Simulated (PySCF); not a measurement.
Gas-phase reaction: 2 ZrCl3OH + H2O2 ⇌ 2 ZrCl2(OH)2 + Cl2

Energies from PySCF, thermal terms from the rigid-rotor harmonic-oscillator model, ideal gas at 1 bar. S°(298 K) at PBE0/def2-TZVP differs from the NASA 1993 table for H2O2 (-8 J/mol/K); whether the harmonic model or the table's entry is off was not settled. † marks an energy on the PBE0/def2-TZVP geometry and frequencies. CCSD(T) freezes the core. All species are closed-shell singlets. B3LYP is the form with VWN-RPA correlation. Zr: scalar-relativistic def2 core potential, no spin-orbit coupling. No R ln 2 is added for the mirror-image form of H2O2. ZrCl3OH, ZrCl2(OH)2: computed as isolated molecules; such fragments, hydroxides, amides, oligomers or adducts are transient or little studied in the gas. CCSD(T) isn't extrapolated to the basis-set limit; its ΔH°(298 K) is -102.3 kJ in def2-SVP and -114.8 kJ in def2-TZVPP. The harmonic model lacks anharmonicity and excited electronic states, which grow with temperature; levels with a mode under 35 cm⁻¹ are left out. Internal rotation in H2O2 is treated as a harmonic vibration of one conformer, which makes the entropy rough. Soft modes under 120 cm⁻¹ make the harmonic entropy rough for ZrCl3OH, ZrCl2(OH)2.

ΔH° and ΔS° at 298 K: B3LYP/def2-TZVP† -121 kJ, 13 J/K; BLYP/def2-TZVP† -118 kJ, 13 J/K; CCSD(T)/def2-SVP† -102 kJ, 13 J/K.

Task: With the heat capacities included, give log10 K (1 bar) at 500, 600, 800, 1600, 2500 K from B3LYP/def2-TZVP†, BLYP/def2-TZVP†, CCSD(T)/def2-SVP†.

Result: 
```json
[
 {"T (K)": "500", "B3LYP/def2-TZVP†": "13.4", "BLYP/def2-TZVP†": "13.1", "CCSD(T)/def2-SVP†": "11.4"},
 {"T (K)": "600", "B3LYP/def2-TZVP†": "11.4", "BLYP/def2-TZVP†": "11.1", "CCSD(T)/def2-SVP†": "9.7"},
 {"T (K)": "800", "B3LYP/def2-TZVP†": "8.8", "BLYP/def2-TZVP†": "8.6", "CCSD(T)/def2-SVP†": "7.6"},
 {"T (K)": "1600", "B3LYP/def2-TZVP†": "5.2", "BLYP/def2-TZVP†": "5.1", "CCSD(T)/def2-SVP†": "4.6"},
 {"T (K)": "2500", "B3LYP/def2-TZVP†": "3.9", "BLYP/def2-TZVP†": "3.9", "CCSD(T)/def2-SVP†": "3.6"}
]
```
